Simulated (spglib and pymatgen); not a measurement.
Space group P6/mmm (No. 191); a = b = 5.4811 Å, c = 3.0224 Å, α = β = 90.00°, γ = 120.00°

```json
[
 {"atom": "Tb", "site": "1a", "symmetry": "6/mmm", "x": "0.0000", "y": "0.0000", "z": "0.0000"},
 {"atom": "B", "site": "2c", "symmetry": "-6m2", "x": "0.3333", "y": "0.6667", "z": "0.0000"},
 {"atom": "Ru", "site": "3g", "symmetry": "mmm", "x": "0.5000", "y": "0.5000", "z": "0.5000"}
]
```

The cell is strained by +2 % along [010]; perpendicular directions and fractional coordinates are kept.

### Question
What space group results, and how do the sites split?

### Answer
Orthorhombic, point group mmm (order 8, from 24), Pearson symbol oS12. (No energy is implied.) Sites in one of the equivalent settings:

Space group Cmmm (No. 65); a = 5.5908 Å, b = 9.4936 Å, c = 3.0224 Å, α = 90.00°, β = 90.00°, γ = 90.00°

```json
[
 {"atom": "Tb", "site": "2a", "symmetry": "mmm", "x": "0.0000", "y": "0.0000", "z": "0.0000"},
 {"atom": "B", "site": "4i", "symmetry": "m2m", "x": "0.0000", "y": "0.3333", "z": "0.0000"},
 {"atom": "Ru", "site": "4f", "symmetry": "..2/m", "x": "0.2500", "y": "0.2500", "z": "0.5000"},
 {"atom": "Ru", "site": "2c", "symmetry": "mmm", "x": "0.0000", "y": "0.5000", "z": "0.5000"}
]
```

The structure is the DFT-relaxed one (GGA, GGA+U or r2SCAN) of Materials Project entry mp-3186. Analysis: spglib and pymatgen, 0.01 Å.
